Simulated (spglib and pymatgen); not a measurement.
**Tb$_{3}$CuGeSe$_{7}$ structure problem**

An unreduced description of a crystal follows.

```cif
data_Cu2Ge2Se14Tb6
_chemical_formula_sum 'Cu2 Ge2 Se14 Tb6'
_space_group_name_H-M_alt 'P 1'
_space_group_IT_number 1
_cell_length_a 17.97853
_cell_length_b 10.37991
_cell_length_c 12.04166
_cell_angle_alpha 64.469
_cell_angle_beta 138.289
_cell_angle_gamma 150.000
loop_
_space_group_symop_operation_xyz
  'x, y, z'
loop_
_atom_site_label
_atom_site_type_symbol
_atom_site_fract_x
_atom_site_fract_y
_atom_site_fract_z
_atom_site_occupancy
Cu1 Cu 0.00618 0.49953 0.04533 1
Cu2 Cu 0.50618 0.99953 0.54533 1
Ge1 Ge 0.30397 0.13065 0.67645 1
Ge2 Ge 0.47064 0.63065 0.17645 1
Se1 Se 0.08356 0.24357 0.78937 1
Se2 Se 0.12517 0.88025 0.06299 1
Se3 Se 0.36344 0.95812 0.56299 1
Se4 Se 0.42251 0.65413 0.56299 1
Se5 Se 0.39628 0.46471 0.34222 1
Se6 Se 0.76211 0.09506 0.06299 1
Se7 Se 0.78494 0.18508 0.34222 1
Se8 Se 0.91689 0.74357 0.28937 1
Se9 Se 0.70986 0.62813 0.84222 1
Se10 Se 0.78557 0.43932 0.56299 1
Se11 Se 0.18424 0.57626 0.06299 1
Se12 Se 0.37815 0.35337 0.84222 1
Se13 Se 0.32120 0.90776 0.84222 1
Se14 Se 0.72799 0.73947 0.34222 1
Tb1 Tb 0.77559 0.13411 0.59394 1
Tb2 Tb 0.83399 0.46217 0.09394 1
Tb3 Tb 0.68962 0.53860 0.59394 1
Tb4 Tb 0.41042 0.12457 0.09394 1
Tb5 Tb 0.91996 0.05768 0.09394 1
Tb6 Tb 0.19916 0.47171 0.59394 1
```

Problem. Determine the space group and list the independent atoms.

Solution. Hexagonal, point group 6, Pearson symbol hP24; the primitive cell holds 24 atoms. Sites, in one of the equivalent choices of origin:

Space group P6₃ (No. 173); a = b = 10.380 Å, c = 6.104 Å, α = β = 90.00°, γ = 120.00°

```tsv
atom	site	symmetry	x	y	z
Tb	6c	1	0.3556	0.2208	0.2563
Cu	2a	3..	0.0000	0.0000	0.2077
Ge	2b	3..	0.3333	0.6667	0.3388
Se	6c	1	0.1013	0.2617	0.2254
Se	2b	3..	0.6667	0.3333	0.4518
Se	6c	1	0.5181	0.0932	0.0046
```

Coordinates from mp-567428 of the Materials Project (computed, not measured). (spglib and pymatgen; tolerance 0.01 Å.)
